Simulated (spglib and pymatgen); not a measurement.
**Rb$_{2}$NaScBr$_{6}$: a form to analyse**

Space group Fm-3m (No. 225); a = b = c = 11.156 Å, α = β = γ = 90.00°

```csv
atom,site,symmetry,x,y,z
Rb,8c,-43m,0.2500,0.2500,0.2500
Na,4b,m-3m,0.5000,0.5000,0.5000
Sc,4a,m-3m,0.0000,0.0000,0.0000
Br,24e,4m.m,0.0000,0.0000,0.2384
```

**Question.** List the spots of the zero-order Laue zone for the beam along [100].

**Answer.** one of each Friedel pair, out to 0.54 1/Å (kinematic intensities, thin crystal, no double diffraction; above 0.5 % of the strongest):

```tsv
hkl	g (1/Å)	d (Å)	I (%)
020	0.179	5.578	2.5
002	0.179	5.578	2.5
022	0.254	3.944	4.7
0 2 -2	0.254	3.944	4.7
040	0.359	2.789	100
004	0.359	2.789	100
042	0.401	2.495	1.0
0 4 -2	0.401	2.495	1.0
024	0.401	2.495	1.0
0 2 -4	0.401	2.495	1.0
044	0.507	1.972	54
0 4 -4	0.507	1.972	54
060	0.538	1.859	0.9
006	0.538	1.859	0.9
```

Structure: Materials Project mp-1114016, relaxed with DFT. (spglib and pymatgen; tolerance 0.01 Å.)
